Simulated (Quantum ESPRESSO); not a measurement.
A self-consistent single point of KCl (I4mm, 2 atoms in the cell) with Quantum ESPRESSO.

Level of theory: PBE, SSSP 1.1.2 efficiency (PBE) pseudopotentials (plane waves; Quantum ESPRESSO).

The change in words: 1 x 1 x 1 supercell, one Cl atom moved by 0.02 angstrom along z. Reference geometry:
```
KCl
1.0
    0.00000     3.13557     3.13557
    3.13557     0.00000     3.13557
    3.13557     3.13557     0.00000
K Cl
1 1
Direct
  0.00000   0.00000   0.00000
  0.50000   0.50000   0.50000
```

Reference input (self-consistent single point, DFT, PBE, plane waves, SSSP 1.1.2 efficiency (PBE) pseudopotentials): ecutwfc = 50 Ry; ecutrho = 400 Ry; occupations = smearing; smearing = fd; degauss = 0.00147 Ry; potentials = {K: K.pbe-spn-kjpaw_psl.1.0.0.UPF, Cl: cl_pbe_v1.4.uspp.F.UPF}; K_POINTS = automatic 3 3 3 0 0 0; conv_thr = 1e-09 Ry; mixing_beta = 0.5. This run's input differs from it in these lines:

```diff
@@ -30,3 +30,3 @@
 K     0.00000000    0.00000000    0.00000000
-Cl    0.70710678    0.70710678    0.70710678
+Cl    0.70710678    0.70710678    0.71161671
 K_POINTS {automatic}
```

Output (repeated stretches shortened):

```
     Self-consistent Calculation

     iteration #  1     ecut=    50.00 Ry     beta= 0.50

     Threshold (ethr) on eigenvalues was too large:
     Diagonalizing with lowered threshold

     negative rho (up, down):  1.522E-02 0.000E+00

     total energy              =    -146.57325127 Ry
     estimated scf accuracy    <       0.07204354 Ry

     iteration #  2     ecut=    50.00 Ry     beta= 0.50

     negative rho (up, down):  1.481E-02 0.000E+00

     total energy              =    -146.58988783 Ry
     estimated scf accuracy    <       0.00372591 Ry

     iteration #  3     ecut=    50.00 Ry     beta= 0.50

     negative rho (up, down):  1.440E-02 0.000E+00

     total energy              =    -146.59063620 Ry
     estimated scf accuracy    <       0.00087841 Ry

   [... 3 blocks of this kind left out ...]

     iteration #  7     ecut=    50.00 Ry     beta= 0.50

     negative rho (up, down):  1.446E-02 0.000E+00

     total energy              =    -146.59074747 Ry
     estimated scf accuracy    <       0.00000005 Ry

     iteration #  8     ecut=    50.00 Ry     beta= 0.50

     negative rho (up, down):  1.446E-02 0.000E+00
     End of self-consistent calculation

     the Fermi energy is     2.2870 ev

!    total energy              =    -146.59074748 Ry
     estimated scf accuracy    <          7.3E-10 Ry
     smearing contrib. (-TS)   =       0.00000000 Ry
     internal energy E=F+TS    =    -146.59074748 Ry

     convergence has been achieved in   8 iterations

     negative rho (up, down):  1.446E-02 0.000E+00

     Forces acting on atoms (cartesian axes, Ry/au):

     atom    1 type  1   force =     0.00000000    0.00000000    0.00107906
     atom    2 type  2   force =     0.00000000    0.00000000   -0.00107906

     Total force =     0.001526     Total SCF correction =     0.000011

     negative rho (up, down):  1.446E-02 0.000E+00
          total   stress  (Ry/bohr**3)                   (kbar)     P=        8.76
   0.00005932  -0.00000000   0.00000000            8.73       -0.00        0.00
  -0.00000000   0.00005932   0.00000000           -0.00        8.73        0.00
   0.00000000  -0.00000000   0.00006007            0.00       -0.00        8.84

   JOB DONE.
```

The run converged in 8 iterations. Against the reference run the free energy stays essentially unchanged (within 1 meV/atom), the pressure stays at 0.88 GPa, the largest force goes from 0.000 to 0.028 eV/Å and the gap on the mesh stays at 5.224 eV.

The starting cell has typed, rounded lattice constants, without a prior relaxation at this level. Its lattice was rescaled by up to half a per cent. For this run, on top of that: 1 x 1 x 1 supercell, one Cl atom moved by 0.02 angstrom along z.
